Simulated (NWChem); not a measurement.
System: C4H9NSi; SMILES [SiH3]/C=N/C1CC1

NWChem input:

```
start job
memory heap 200 mb stack 900 mb global 1100 mb
geometry units angstroms noautosym nocenter noautoz
  Si     0.005078     2.609675    -0.186972
  C     -0.022187     0.892366     0.594680
  N      0.004120    -0.149334    -0.138035
  C     -0.016705    -1.423965     0.461934
  C     -0.733499    -2.514931    -0.294915
  C      0.754382    -2.513847    -0.241290
  H     -1.217307     3.370949     0.222453
  H      1.194127     3.372170     0.309293
  H      0.058739     2.492285    -1.671405
  H     -0.061714     0.800542     1.704846
  H     -0.056286    -1.460710     1.562566
  H     -1.211193    -2.210391    -1.228802
  H     -1.286264    -3.251033     0.294124
  H      1.297687    -2.208476    -1.138308
  H      1.264423    -3.249133     0.386069
end
basis spherical
  Si library pcsseg-1
  C library pcsseg-1
  N library pcsseg-1
  H library pcsseg-1
end
dft
  xc xpbe96 cpbe96
  iterations 150
end
property
  shielding 11 1 2 3 4 5 7 9 10 11 12 13
  efieldgrad
end
task dft property
```

Geometry: optimised at PBE0/def2-SVP.

GIAO values for the isolated, static molecule; σ is the absolute isotropic shielding, δ = σ(reference) − σ with the isolated reference molecule computed at the same levels (13C: tetramethylsilane, 1H: tetramethylsilane).

Atoms are numbered as in the input.

Task: Give the results of this calculation. (PBE/pcSseg-1, GIAO.) Quantities: δ C2 (ppm); δ C4 (ppm); δ C5 (ppm); δ H7 (rotor mean) (ppm); δ H11 (ppm); δ H12 (ppm); δ H13 (ppm).

Result: 
```
Property                 Value
-----------------------  -----
δ C2 (ppm)               166.3
δ C4 (ppm)                53.2
δ C5 (ppm)                15.6
δ H7 (rotor mean) (ppm)   4.24
δ H11 (ppm)               2.45
δ H12 (ppm)               1.18
δ H13 (ppm)               1.07
```
